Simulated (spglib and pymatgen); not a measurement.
## Pr₃AlC structure problem

Data:

```cif
data_CAlPr3
_chemical_formula_sum 'Pr3 Al1 C1'
_space_group_name_H-M_alt 'P 1'
_space_group_IT_number 1
_cell_length_a 5.13728
_cell_length_b 5.13728
_cell_length_c 5.13728
_cell_angle_alpha 90.000
_cell_angle_beta 90.000
_cell_angle_gamma 90.000
loop_
_space_group_symop_operation_xyz
  'x, y, z'
loop_
_atom_site_label
_atom_site_type_symbol
_atom_site_fract_x
_atom_site_fract_y
_atom_site_fract_z
_atom_site_occupancy
Pr1 Pr 0.50000 0.50000 0.00000 1
Pr2 Pr 0.00000 0.50000 0.50000 1
Pr3 Pr 0.50000 0.00000 0.50000 1
Al1 Al 0.00000 0.00000 0.00000 1
C1 C 0.50000 0.50000 0.50000 1
```

Reduce this cell to its standard setting and name the space group.

Cubic, point group m-3m, Pearson symbol cP5, anti-perovskite structure; the primitive cell holds 5 atoms. Sites, in one of the equivalent choices of origin:

Space group Pm-3m (No. 221); a = b = c = 5.137 Å, α = β = γ = 90.00°

```
atom  site  symmetry       x       y       z
----  ----  --------  ------  ------  ------
Pr      3c    4/mm.m  0.0000  0.5000  0.5000
Al      1a      m-3m  0.0000  0.0000  0.0000
C       1b      m-3m  0.5000  0.5000  0.5000
```

Structure: Materials Project mp-10039, relaxed with DFT. Worked out with spglib and pymatgen to 0.01 Å.
